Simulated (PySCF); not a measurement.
Gas-phase reaction: SnBr₂ + 4 BrCl ⇌ SnCl₄ + 3 Br₂

Computed with PySCF and rigid-rotor harmonic-oscillator thermochemistry at 1 bar. † marks an energy on the PBE0/def2-TZVP geometry and frequencies. CCSD(T) freezes the core. All species are closed-shell singlets. Sn: scalar-relativistic def2 core potential, no spin-orbit coupling. Br: all electrons, no relativistic terms. CCSD(T) isn't extrapolated to the basis-set limit; its ΔH°(298 K) is -362.1 kJ in def2-SVP and -341.6 kJ in def2-TZVPP. The harmonic model lacks anharmonicity and excited electronic states, which grow with temperature; levels with a mode under 35 cm⁻¹ are left out. Soft modes under 120 cm⁻¹ make the harmonic entropy rough for SnBr₂, SnCl₄.

ΔH° and ΔS° at 298 K: BLYP/def2-TZVP† -260 kJ, -185 J/K; CCSD(T)/def2-SVP† -362 kJ, -185 J/K; M06-2X/def2-TZVP† -355 kJ, -185 J/K; PBE/def2-TZVP† -291 kJ, -185 J/K; PBE0/def2-SVP† -345 kJ, -185 J/K.

With the heat capacities included, give log10 K (1 bar) at 600, 1200, 1400, 1600, 2000 K from BLYP/def2-TZVP†, CCSD(T)/def2-SVP†, M06-2X/def2-TZVP†, PBE/def2-TZVP†, PBE0/def2-SVP†.


```
T (K)  BLYP/def2-TZVP†  CCSD(T)/def2-SVP†  M06-2X/def2-TZVP†  PBE/def2-TZVP†  PBE0/def2-SVP†
-----  ---------------  -----------------  -----------------  --------------  --------------
600               13.2               22.0               21.4            15.8            20.6
1200               2.1                6.5                6.2             3.4             5.8
1400               0.6                4.3                4.1             1.7             3.7
1600              -0.6                2.7                2.5             0.4             2.2
2000              -2.2                0.5                0.3            -1.4             0.0
```
